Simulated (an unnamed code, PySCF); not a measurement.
The pair A = AsH3 (SMILES [AsH3]) (first 4 atoms), B = CH3Br (SMILES CBr); geometry from B3LYP-D3(BJ)/def2-TZVP.
(charge 0, multiplicity 1):
```csv
atom,x (Å),y (Å),z (Å)
As,-0.1620,0.1763,-0.3154
H,-1.2008,-0.9181,-0.5151
H,0.9645,-0.8307,-0.1322
H,0.0980,0.2975,-1.8149
C,-0.9192,1.0379,3.4766
Br,-0.7589,-0.9028,3.2658
H,-0.7540,1.4808,2.5005
H,-0.1647,1.3525,4.1890
H,-1.9182,1.2451,3.8436
```

Cores are frozen in the correlated methods. Filled d and f shells under p-block atoms count as core. CBS: X⁻³ extrapolation of the correlation energy, Hartree–Fock from the larger set. MP2 and its Hartree–Fock in aug-cc-pVTZ are density fitted.

Run with the unnamed code; PySCF for the dispersion terms. Each number belongs to the level named beside it.

The monomers are drawn apart, rigid, along the line of their centres of mass. Counterpoise-corrected interaction energies (kcal/mol):

```csv
level,R = 5.277 Å,R = 6.792 Å
PBE/def2-TZVPPD,-0.3639,-0.0844
PBE-D3(BJ)/def2-TZVPPD,-0.6780,-0.1561
wB97M-V/def2-TZVPPD,-0.5522,-0.1409
"MP2/CBS(aug-cc-pVDZ, aug-cc-pVTZ) + ΔCCSD(T)/aug-cc-pVDZ",-0.5728,-0.1470
```

Problem. R is the distance of the centres of mass. Find the local exponent m of E ∝ R⁻ᵐ between the two points.

Solution. 
m = ln(E₁/E₂)/ln(R₂/R₁): PBE/def2-TZVPPD 5.8; PBE-D3(BJ)/def2-TZVPPD 5.8; wB97M-V/def2-TZVPPD 5.4; MP2/CBS(aug-cc-pVDZ, aug-cc-pVTZ) + ΔCCSD(T)/aug-cc-pVDZ 5.4. For scale, two fixed dipoles give m = 3, dipole and quadrupole 4, quadrupoles 5, and dispersion or dipole-induced dipole 6 at long range; at these distances several terms mix, and what is left of overlap and damping shifts m, so it need not match one of them.
